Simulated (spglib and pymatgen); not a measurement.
This cell was written in a non-standard basis with a shifted origin.

```
CELL_PARAMETERS angstrom
     -4.30225     7.45171     5.94362
      4.30225    -7.45171     0.00000
      8.60449     0.00000     5.94362
ATOMIC_POSITIONS crystal
  P  0.50321 0.91946 0.86844
  P  0.00321 0.41946 0.86844
  Sn 0.25321 0.06858 0.86844
  Sn 0.35409 0.77034 0.26756
  Sn 0.65233 0.06858 0.46932
  Sn 0.85409 0.87122 0.26756
  Sn 0.75321 0.77034 0.86844
  Sn 0.15233 0.96770 0.46932
  Zr 0.25321 0.41865 0.86844
  Zr 0.00240 0.41865 0.11925
  Zr 0.50402 0.17108 0.61763
  Zr 0.75321 0.42027 0.86844
  Zr 0.83654 0.91946 0.53511
  Zr 0.33654 0.41946 0.53511
  Zr 0.66988 0.41946 0.20178
  Zr 0.50240 0.66784 0.11925
  Zr 0.00402 0.42027 0.61763
  Zr 0.16988 0.91946 0.20178
```

Determine the space group and list the independent atoms.

Hexagonal, point group 6/mmm, Pearson symbol hP18; the primitive cell holds 18 atoms. Sites, in one of the equivalent choices of origin:

Space group P6₃/mcm (No. 193); a = b = 8.6045 Å, c = 5.9436 Å, α = β = 90.00°, γ = 120.00°

| atom | site | symmetry | x | y | z |
|---|---|---|---|---|---|
| Zr | 4d | 3.2 | 0.3333 | 0.6667 | 0.0000 |
| Zr | 6g | m2m | 0.2508 | 0.2508 | 0.2500 |
| Sn | 6g | m2m | 0.6009 | 0.6009 | 0.2500 |
| P | 2b | -3.m | 0.0000 | 0.0000 | 0.0000 |

Coordinates from mp-1188507 of the Materials Project (computed, not measured). By spglib and pymatgen, symprec 0.01 Å.
